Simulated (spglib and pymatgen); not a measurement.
## Sm(MnSi)2: one structure

```
CELL_PARAMETERS angstrom
     -1.96310     1.96310     5.29957
      1.96310    -1.96310     5.29957
      1.96310     1.96310    -5.29957
ATOMIC_POSITIONS crystal
  Sm 0.00000 0.00000 0.00000
  Mn 0.25000 0.75000 0.50000
  Mn 0.75000 0.25000 0.50000
  Si 0.61920 0.61920 0.00000
  Si 0.38080 0.38080 0.00000
```

### Question
Compute the reciprocal basis b1, b2, b3 (a_i·b_j = 2π δ_ij).

### Answer
rows in 1/Å:
```
0.0000  1.6003  0.5928
1.6003  0.0000  0.5928
1.6003  1.6003  0.0000
```

Zone volume 3.036 Å⁻³.

### Question
Reduce the Γ-centred 8×8×8 Monkhorst–Pack mesh by symmetry and time reversal: how many points are left?

### Answer
59 of 512.

The structure is the DFT-relaxed one (GGA, GGA+U or r2SCAN) of Materials Project entry mp-13473. (spglib and pymatgen; tolerance 0.01 Å.)
